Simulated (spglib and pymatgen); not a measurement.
Space group I4/mmm (No. 139); a = b = 4.1555 Å, c = 9.6707 Å, α = β = γ = 90.00°

| atom | site | symmetry | x | y | z |
|---|---|---|---|---|---|
| Ca | 2a | 4/mmm | 0.0000 | 0.0000 | 0.0000 |
| P | 4e | 4mm | 0.0000 | 0.0000 | 0.3881 |
| Pd | 4d | -4m2 | 0.0000 | 0.5000 | 0.2500 |

Question: Decompose the zone-centre vibrations into irreducible representations and say which are IR or Raman active.

Answer: Point group 4/mmm, 5 atoms in the primitive cell, 15 modes. Γ = A1g + B1g + 2Eg + 3A2u + 3Eu. Acoustic: A2u + Eu. IR active: 2A2u + 2Eu. Raman active: A1g + B1g + 2Eg. Silent: none. (Labels as in phonopy's character tables, standard setting.)

Question: State what symmetry allows for the dielectric, piezoelectric and elastic tensors.

Answer: 
- Point group: 4/mmm
- Centre of inversion: yes
- Chiral (Sohncke) group: no
- Spontaneous polarisation: forbidden
- Dielectric tensor: 2 independent; non-zero ε11, ε22, ε33
- Piezoelectric tensor: all zero
- Elastic tensor: 6 independent; non-zero C11, C12, C13, C22, C23, C33, C44, C55, C66

(Cartesian frame: a along x, b in the xy plane; Voigt indices.)

Structure: Materials Project mp-6926, relaxed with DFT. (spglib and pymatgen; tolerance 0.01 Å.)
